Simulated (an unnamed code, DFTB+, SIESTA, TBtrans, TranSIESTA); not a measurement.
# Transport through 1,4-butanedithiolate between two Au chains, part 2 of 5

A study of how the conductance of 1,4-butanedithiolate between two Au chains changes with the level of theory. The current runs along the third cell vector; the first and last atoms are layers of the leads.

SIESTA 5.4.2, TranSIESTA 5.4.2, TBtrans 5.4.2, the unnamed code and DFTB+ 25.1; PBE, numerical atomic orbitals (DZP), PseudoDojo norm-conserving files converted to PSML; other levels are named step by step (the session's first sound run).

So far. Step 2 (Bulk run of the lead): SIESTA lists orbital radii in bohr. The longest on the lead's atoms, 6.13 bohr, is 3.24 Å, so two such orbitals overlap up to 6.49 Å; the nearest atoms of layers two apart are 10.40 Å apart. The projectors of the pseudopotentials let the Hamiltonian reach a little farther than the overlap.

## (3) Self-consistent junction, 0 V, case PBE, DZP

This step: PBE, numerical atomic orbitals (DZP), PseudoDojo norm-conserving files converted to PSML; open system by non-equilibrium Green functions (TranSIESTA 5.4.2).

The scattering region is made self-consistent with the leads attached; the density comes from a contour in the complex plane, and the charge is free to flow in or out.

Contents of DEV.fdf:

```
SystemLabel DEV
NumberOfAtoms 24
NumberOfSpecies 4
%block ChemicalSpeciesLabel
  1 79 Au
  2 16 S
  3 1 H
  4 6 C
%endblock ChemicalSpeciesLabel
LatticeConstant 1.0 Ang
%block LatticeVectors
  10.737252 0.000000 0.000000
  0.000000 9.301916 0.000000
  0.000000 0.000000 33.503122
%endblock LatticeVectors
AtomicCoordinatesFormat Ang
%block AtomicCoordinatesAndAtomicSpecies
  5.368626 4.650958 1.300000 1
  5.368626 4.650958 3.900000 1
  5.368626 4.650958 6.500000 1
  5.368626 4.650958 9.100000 1
  5.368626 4.650958 11.700000 1
  4.215419 3.904372 13.606626 2
  4.027917 5.745826 15.132945 3
  4.139967 4.663654 15.253756 4
  6.286302 4.711829 15.528178 3
  3.250010 4.285273 15.766636 3
  5.398479 4.337206 16.053254 4
  5.510480 3.250012 16.152276 3
  5.226783 6.051916 17.350845 3
  5.338784 4.964720 17.449866 4
  7.487252 5.016647 17.736494 3
  4.450958 4.590100 17.974940 3
  6.597291 4.638270 18.249369 4
  6.709338 3.556097 18.370178 3
  6.521833 5.397551 19.896499 2
  5.368626 4.650958 21.803122 1
  5.368626 4.650958 24.403122 1
  5.368626 4.650958 27.003122 1
  5.368626 4.650958 29.603122 1
  5.368626 4.650958 32.203122 1
%endblock AtomicCoordinatesAndAtomicSpecies
XC.Functional GGA
XC.Authors PBE
PAO.BasisSize DZP
PAO.EnergyShift 0.01 Ry
PAO.SplitNorm 0.15
Mesh.Cutoff 300 Ry
ElectronicTemperature 300 K
Spin non-polarized
MaxSCFIterations 200
SCF.MustConverge true
SCF.DM.Tolerance 0.002
SCF.H.Tolerance 0.03 eV
TS.SCF.DM.Tolerance 0.0001
TS.SCF.H.Tolerance 2.205e-04 Ry
SCF.Mixer.Method Pulay
SCF.Mixer.Weight 0.1
SCF.Mixer.History 10
WriteMullikenPop 1
%block kgrid.MonkhorstPack
  1 0 0 0.0
  0 1 0 0.0
  0 0 5 0.0
%endblock kgrid.MonkhorstPack
%block TS.Elecs
  Left
  Right
%endblock TS.Elecs
%block TS.Elec.Left
  HS ELEC.TSHS
  chemical-potential Left
  semi-inf-direction -A3
  electrode-position 1
  bulk true
  Eta 0.0001 eV
  Out-of-core true
  tbt.Out-of-core false
%endblock TS.Elec.Left
%block TS.Elec.Right
  HS ELEC.TSHS
  chemical-potential Right
  semi-inf-direction +A3
  electrode-position end -1
  bulk true
  Eta 0.0001 eV
  Out-of-core true
  tbt.Out-of-core false
%endblock TS.Elec.Right
%block TS.ChemPots
  Left
  Right
%endblock TS.ChemPots
%block TS.ChemPot.Left
  mu V/2
  contour.eq
    begin
      C-Left
      T-Left
    end
%endblock TS.ChemPot.Left
%block TS.Contour.C-Left
  part circle
  from -130.0 eV + V/2 to -10 kT + V/2
  points 40
  method g-legendre
%endblock TS.Contour.C-Left
%block TS.Contour.T-Left
  part tail
  from prev to inf
  points 10
  method g-fermi
%endblock TS.Contour.T-Left
%block TS.ChemPot.Right
  mu -V/2
  contour.eq
    begin
      C-Right
      T-Right
    end
%endblock TS.ChemPot.Right
%block TS.Contour.C-Right
  part circle
  from -130.0 eV - V/2 to -10 kT - V/2
  points 40
  method g-legendre
%endblock TS.Contour.C-Right
%block TS.Contour.T-Right
  part tail
  from prev to inf
  points 10
  method g-fermi
%endblock TS.Contour.T-Right
TS.Elecs.Neglect.Principal true
TS.Contours.Eq.Pole 2.5 eV
%block TS.Contours.nEq
  neq
%endblock TS.Contours.nEq
%block TS.Contour.nEq.neq
  part line
  from -|V|/2 - 5 kT to |V|/2 + 5 kT
  delta 0.02 eV
  method mid-rule
%endblock TS.Contour.nEq.neq
Diag.ParallelOverK true
SaveElectrostaticPotential true
DM.UseSaveDM true
SolutionMethod transiesta
TS.Voltage 0 eV
TS.SCF.dQ.Converge false
TS.Contours.nEq.Eta 0.005 eV
```

The run is started by

```sh
> OMP_NUM_THREADS=1 siesta DEV.fdf > dzp.scf0.out
```

Output:

```text
[set-up: chosen lines alone; mixer, timer, moment and ruler lines and repeats of a warning are left out throughout]
                           *  WELCOME TO SIESTA  *
reinit: Reading from file DEV.fdf
reinit: System Label: DEV
Semicore shell(s) with  8 electrons included in the valence for Au
# WARNING: This information might be incomplete!
siesta: System type = chain
initatomlists: Number of atoms, orbitals, and projectors:     24   308   358
redata: Spin configuration                          = none
redata: Mesh Cutoff                                 =   300.0000 Ry
redata: Max. number of SCF Iter                     =      200
Total number of electrons:   226.000000
siesta: k-grid: Number of k-points = 3
ts: Voltage                                         =    0.0000 Volts
ts: Electronic temperature                          =  300.000000 K
ts: Solution method                                 =    BTD
ts:           >> Electrodes <<
ts: >> Left
ts:   Semi-infinite direction for electrode         = negative wrt. E3
ts:   Chemical shift                                =    0.000000 eV
ts:   Electronic temperature                        =  300.000000 K
ts:   Bulk H, S in electrode region                 =    T
ts: >> Right
ts:   Semi-infinite direction for electrode         = positive wrt. E3
ts:   Chemical shift                                =    0.000000 eV
ts:   Electronic temperature                        =  300.000000 K
ts:   Bulk H, S in electrode region                 =    T
ts:            >> Residual contour <<
ts:    Number of poles                              =   16
ts:          >> Equilibrium contour <<
 Left principal cell is perfect!
 Right principal cell is perfect!
Attempting to read DM, EDM from TSDE file... Failed...
Attempting to read DM from file... Failed...
transiesta: Initialization run using siesta
InitMesh: MESH = 120 x 100 x 360 = 4320000
InitMesh: Mesh cutoff (required, used) =   300.000   319.107 Ry
[...]
iscf     Eharris(eV)        E_KS(eV)     FreeEng(eV)     dDmax    Ef(eV) dHmax(eV)
   scf:    1   -41374.567931   -41569.549253   -41569.594982  2.889457 -1.436127 26.208746
   scf:    2   -41563.706508   -41607.718943   -41607.755406  0.747117 -2.095755 43.824151
   scf:    3   -41567.969105   -41630.235252   -41630.241810  0.626355 -3.058995 19.717290
   scf:    4   -41506.464599   -41627.260424   -41627.263257  0.940310 -3.575345 36.007490
   scf:    5   -41652.153681   -41640.577638   -41640.596380  0.237052 -3.747255 29.579078
   scf:    6   -41678.532048   -41663.974770   -41663.997184  0.738682 -4.829845 13.674522
   scf:    7   -41662.241059   -41663.233184   -41663.251093  0.077904 -4.934990 14.466472
   scf:    8   -41656.604431   -41668.339391   -41668.392677  0.477487 -5.449731  7.841703
   scf:    9   -41671.158685   -41670.094787   -41670.144838  0.053561 -5.404835  3.438909
   scf:   10   -41670.632856   -41670.448542   -41670.502405  0.059805 -5.382872  1.485531
   scf:   11   -41667.046394   -41669.201453   -41669.278946  0.141724 -5.324221  4.683246
   scf:   12   -41669.487166   -41670.119542   -41670.178746  0.130433 -5.281600  2.731414
   scf:   13   -41648.794194   -41663.426154   -41663.508961  0.250021 -5.289260 11.511351
   scf:   14   -41669.025363   -41666.470011   -41666.551215  0.062917 -5.301813  9.364822
   scf:   15   -41669.425238   -41668.047565   -41668.125794  0.039437 -5.323734  7.639829
   scf:   16   -41671.290185   -41670.299738   -41670.369755  0.095238 -5.319338  1.925938
   scf:   17   -41669.876977   -41670.103712   -41670.175955  0.014874 -5.319026  2.837806
   scf:   18   -41670.654749   -41670.493052   -41670.556722  0.082961 -5.335438  1.147612
   scf:   19   -41670.550559   -41670.532403   -41670.595357  0.021624 -5.330144  0.483646
   scf:   20   -41670.535816   -41670.534612   -41670.596977  0.005611 -5.331399  0.537838
   scf:   21   -41670.548169   -41670.543702   -41670.605089  0.008614 -5.329332  0.152190
   scf:   22   -41670.520033   -41670.538112   -41670.598613  0.017538 -5.329187  0.549235
   scf:   23   -41670.544289   -41670.541851   -41670.602275  0.006574 -5.332254  0.354338
   scf:   24   -41670.545065   -41670.544855   -41670.606091  0.006551 -5.334327  0.109890
[... further lines left out ...]
ts-q:   111.595    56.551     0.452    56.551     0.452  0.534E-01
ts-scf:    4   -49064.097575   -49064.174256   -49064.174256  0.011003 -5.336085  0.314839
ts-q:   111.488    56.551     0.450    56.551     0.450 -0.577E-01
ts-scf:    5   -49062.815267   -49063.528346   -49063.528346  0.025837 -5.336085  0.577750
ts-q:   111.510    56.551     0.447    56.551     0.447 -0.405E-01
ts-scf:    6   -49063.578991   -49063.551237   -49063.551237  0.005926 -5.336085  0.406835
ts-q:   111.613    56.551     0.447    56.551     0.447  0.619E-01
ts-scf:    7   -49064.569077   -49064.064758   -49064.064758  0.026264 -5.336085  0.463271
ts-q:   111.550    56.551     0.447    56.551     0.447 -0.152E-02
ts-scf:    8   -49063.398944   -49063.744281   -49063.744281  0.015320 -5.336085  0.063671
ts-q:   111.567    56.551     0.447    56.551     0.447  0.160E-01
ts-scf:    9   -49063.925461   -49063.833226   -49063.833226  0.004176 -5.336085  0.074840
ts-q:   111.561    56.551     0.447    56.551     0.447  0.101E-01
ts-scf:   10   -49063.768785   -49063.801734   -49063.801734  0.001204 -5.336085  0.026097
ts-q:   111.556    56.551     0.447    56.551     0.447  0.469E-02
ts-scf:   11   -49063.742662   -49063.772897   -49063.772897  0.001237 -5.336085  0.016355
ts-q:   111.559    56.551     0.447    56.551     0.447  0.815E-02
ts-scf:   12   -49063.809710   -49063.790898   -49063.790898  0.000764 -5.336085  0.011844
ts-q:   111.558    56.551     0.447    56.551     0.447  0.696E-02
ts-scf:   13   -49063.778392   -49063.784792   -49063.784792  0.000267 -5.336085  0.003781
ts-q:   111.558    56.551     0.447    56.551     0.447  0.661E-02
ts-scf:   14   -49063.781326   -49063.783101   -49063.783101  0.000151 -5.336085  0.000534
ts-q:   111.558    56.551     0.447    56.551     0.447  0.666E-02
ts-scf:   15   -49063.783600   -49063.783345   -49063.783345  0.000019 -5.336085  0.000077
SCF Convergence by DM+H criterion
max |DM_out - DM_in|         :     0.0000190108
max |H_out - H_in|      (eV) :     0.0000770873
     Q(TS) - Q(dev)          :     0.0066586733
SCF cycle converged after 15 iterations
[...]
siesta: E_KS(eV) =           -41670.8786
[...]
Max    1.055617    constrained
[...]
Max    1.055617    constrained
[...]
transiesta: Charge distribution, target =    226.00000
Total charge                  [Q]  :    226.00666
Device                        [D]  :    111.55794
Left                          [E1] :    56.55058
Left                 / device [C1] :     0.44690
Right                         [E2] :    56.55062
Right                / device [C2] :     0.44689
Other                         [O]  :      0.45372
Excess charge                [dQ]  :  6.65867E-03
[...]
siesta: Final energy (eV):
siesta:  Band Struct. =   -6938.469336
siesta:       Kinetic =   12421.535664
siesta:       Hartree =   32892.477437
siesta:         Edftu =       0.000000
siesta:       Eso     =       0.000000
siesta:    Ext. field =       0.000000
siesta:         Exch. =   -7125.162456
siesta:         Corr. =    -442.707386
siesta:     Bulk bias =       0.000000
siesta:   Exch.-corr. =   -7567.869842
siesta:  Ion-electron =  -79544.914606
siesta:       Ion-ion =     127.892715
siesta:       Ekinion =       0.000000
siesta: D3 dispersion =       0.000000
siesta:         Total =  -41670.878631
ts:         E-dN  =       0.000000
ts:     Band Stru =   -3061.197820
ts:       Kinetic =    5433.208174
ts:      Ion-elec =  -79949.491829
ts:         Total =  -49063.783345
siesta:         Fermi =      -5.336085
siesta: Atomic forces (eV/Ang):
siesta:      1    0.034947   -0.011892   -0.072210
siesta:      2    0.079375   -0.004725    0.103370
siesta:      3    0.024821    0.063176    0.145579
siesta:      4   -0.203437   -0.037371   -0.103421
siesta:      5   -0.276766    0.009891    0.736812
siesta:      6   -0.163986   -0.749576   -0.935917
siesta:      7   -0.136602    0.795261    0.042350
siesta:      8    1.055617    0.336926   -0.789831
siesta:      9    0.525582    0.162549   -0.480903
siesta:     10   -0.737593   -0.375982    0.093785
siesta:     11   -0.237884    0.341923    0.351910
siesta:     12    0.089820   -0.717505   -0.073765
siesta:     13   -0.089805    0.717446    0.073760
siesta:     14    0.237833   -0.341842   -0.351911
siesta:     15    0.737611    0.375996   -0.093797
siesta:     16   -0.525578   -0.162553    0.480896
siesta:     17   -1.055597   -0.336966    0.789824
siesta:     18    0.136598   -0.795258   -0.042342
siesta:     19    0.163994    0.749588    0.935914
siesta:     20    0.276754   -0.009896   -0.736795
siesta:     21    0.203444    0.037369    0.103345
siesta:     22   -0.024836   -0.063166   -0.145595
siesta:     23   -0.079380    0.004722   -0.103372
siesta:     24   -0.034933    0.011887    0.072314
siesta: ----------------------------------------
siesta:    Tot   -0.000001    0.000001    0.000000
[...]
WARNING: BASIS_ENTHALPY and BASIS_HARRIS_ENTHALPY files are deprecated. They will be removed in future releases.
[...]
Mulliken Atomic Populations:
Atom #   charge [q] valence [e]  Species
     1     0.000436   18.999564  Au
     2    -0.018956   19.018956  Au
     3     0.017632   18.982368  Au
     4    -0.074990   19.074990  Au
     5     0.039051   18.960949  Au
     6    -0.063411    6.063411  S
     7    -0.168403    1.168403  H
     8     0.406026    3.593974  C
     9    -0.184386    1.184386  H
    10    -0.163310    1.163310  H
    11     0.391186    3.608814  C
    12    -0.184188    1.184188  H
    13    -0.184188    1.184188  H
    14     0.391186    3.608814  C
    15    -0.163310    1.163310  H
    16    -0.184386    1.184386  H
    17     0.406025    3.593975  C
    18    -0.168403    1.168403  H
    19    -0.063412    6.063412  S
    20     0.039051   18.960949  Au
    21    -0.074980   19.074980  Au
    22     0.017634   18.982366  Au
    23    -0.018993   19.018993  Au
    24     0.000430   18.999570  Au
--------------------
 Total    -0.006659
[...]
dhscf: Vacuum level (max, mean) =    0.089460   -0.134347 eV
[...]
InitMesh               1       0.049       0.049     0.04
[...]
Job completed
Job completed
```

Hardware: 1 MPI rank of Intel Xeon 6975P-C (Granite Rapids), shared host.

Numbers from this step:

```
orbitals                         : 308
excess charge of the open region : 0.00666 e
```

The open region is not held to a fixed charge; it ends 0.0067 electron over neutrality, which is small. The largest force on an atom between the electrode layers and over 3 Å from them is 1.4 eV/Å, so this geometry lies well off its minimum at this level.

[end of part 2 of 5]

[Logs are printed without paths, hosts, clocks, repeated set-up lines and the standing remarks that a program may print on its own settings, such as how far it seeks lower states.]

[Hosts, paths, dates, database ids (printed as entryN), source tags and the programs' standing remarks are cut or masked in the printed files.]

[The hand estimate by Mott's formula is printed only where it lies within 25 % of the full integral.]
